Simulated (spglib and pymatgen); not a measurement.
Simulated powder pattern, Co Kα, λ = 1.79026 Å (kinematic, ideal powder, no thermal factors, no anomalous dispersion; the 14 strongest lines at most, above 1 %, up to 2θ = 90°):

```
2θ (°)  I/Imax (%)
------  ----------
16.50           14
16.64           50
23.51           19
23.52          100
27.46           13
27.48           22
30.20           19
33.35           71
40.37           35
42.38           16
54.03           35
54.40           12
62.90           15
62.95           13
```

Problem. Which structure gives this pattern?
A. DyNbO4, I4₁ (No. 80), a = b = 5.2527 Å, c = 11.1234 Å, α = β = γ = 90.00°
B. Li2BiO3, Cmmm (No. 65), a = 4.3872 Å, b = 9.7401 Å, c = 3.4287 Å, α = β = γ = 90.00°
C. NbFeO4, Pnc2 (No. 30), a = 5.0459 Å, b = 4.7326 Å, c = 5.7177 Å, α = β = γ = 90.00°
D. LiNbO3, P2₁/c (No. 14), a = 6.1867 Å, b = 8.2658 Å, c = 9.5093 Å, α = γ = 90.00°, β = 90.06°

Solution. D, LiNbO3, P2₁/c (No. 14), a = 6.1867 Å, b = 8.2658 Å, c = 9.5093 Å, α = γ = 90.00°, β = 90.06°

Other candidates: DyNbO4, DFT-relaxed, Materials Project mp-1440576; Li2BiO3, DFT-relaxed, Materials Project mp-753162; NbFeO4, DFT-relaxed, Materials Project mp-1220416.

Structure: Materials Project mp-1196213, relaxed with DFT. Worked out with spglib and pymatgen to 0.01 Å.
